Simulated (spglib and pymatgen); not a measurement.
Ta3Ru2: a form to analyse

Space group P4/mmm (No. 123); a = 3.2024 Å, b = 3.2024 Å, c = 15.8271 Å, α = 90.00°, β = 90.00°, γ = 90.00°

```tsv
atom	site	symmetry	x	y	z
Ta	2g	4mm	0.0000	0.0000	0.1046
Ta	2g	4mm	0.0000	0.0000	0.3052
Ta	1b	4/mmm	0.0000	0.0000	0.5000
Ta	1c	4/mmm	0.5000	0.5000	0.0000
Ru	2h	4mm	0.5000	0.5000	0.2091
Ru	2h	4mm	0.5000	0.5000	0.4022
```

Question: List the spots of the zero-order Laue zone for the beam along [210].

Answer: one of each Friedel pair, out to 0.95 1/Å (kinematic intensities, thin crystal, no double diffraction; above 0.5 % of the strongest):

| hkl | g (1/Å) | d (Å) | I (%) |
|---|---|---|---|
| 003 | 0.190 | 5.276 | 0.6 |
| 005 | 0.316 | 3.165 | 3.3 |
| 008 | 0.505 | 1.978 | 1.1 |
| 009 | 0.569 | 1.759 | 5.5 |
| 0 0 10 | 0.632 | 1.583 | 100 |
| 0 0 11 | 0.695 | 1.439 | 4.0 |
| 1 -2 0 | 0.698 | 1.432 | 1.0 |
| 1 -2 4 | 0.743 | 1.347 | 1.0 |
| 1 -2 -4 | 0.743 | 1.347 | 1.0 |
| 1 -2 5 | 0.766 | 1.305 | 73 |
| 1 -2 -5 | 0.766 | 1.305 | 73 |
| 1 -2 6 | 0.795 | 1.259 | 0.7 |
| 1 -2 -6 | 0.795 | 1.259 | 0.7 |
| 1 -2 10 | 0.942 | 1.062 | 0.8 |
| 1 -2 -10 | 0.942 | 1.062 | 0.8 |
| 0 0 15 | 0.948 | 1.055 | 0.9 |

Structure: Materials Project mp-1218044, relaxed with DFT. Analysis: spglib and pymatgen, 0.01 Å.
